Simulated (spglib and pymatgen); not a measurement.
Simulated powder pattern, Co Kα, λ = 1.79026 Å (kinematic, ideal powder, no thermal factors, no anomalous dispersion; the 14 strongest lines at most, above 1 %, up to 2θ = 90°):

```csv
2θ (°),I/Imax (%)
14.09,15
30.17,54
37.88,24
39.26,100
40.61,89
43.18,33
48.02,94
54.65,64
63.70,14
65.59,26
69.34,38
72.07,16
72.08,28
80.97,21
```

Pick the candidate that matches the pattern.
(A) YMnO3, P6₃/mmc (No. 194), a = b = 3.5821 Å, c = 11.2536 Å, α = β = 90.00°, γ = 120.00°
(B) Y(SiPd)2, I4/mmm (No. 139), a = b = 4.1383 Å, c = 9.9233 Å, α = β = γ = 90.00°
(C) YSi3Ir, I4mm (No. 107), a = b = 4.1758 Å, c = 9.7841 Å, α = β = γ = 90.00°
(D) YMnSi, P4/nmm, origin choice 1 (No. 129), a = b = 3.8998 Å, c = 7.2986 Å, α = β = γ = 90.00°

D, YMnSi, P4/nmm, origin choice 1 (No. 129), a = b = 3.8998 Å, c = 7.2986 Å, α = β = γ = 90.00°

Other candidates: YMnO3, DFT-relaxed, Materials Project mp-19227; YSi3Ir, DFT-relaxed, Materials Project mp-1068587; Y(SiPd)2, DFT-relaxed, Materials Project mp-4822.

The structure is the DFT-relaxed one (GGA, GGA+U or r2SCAN) of Materials Project entry mp-21249. (spglib and pymatgen; tolerance 0.01 Å.)
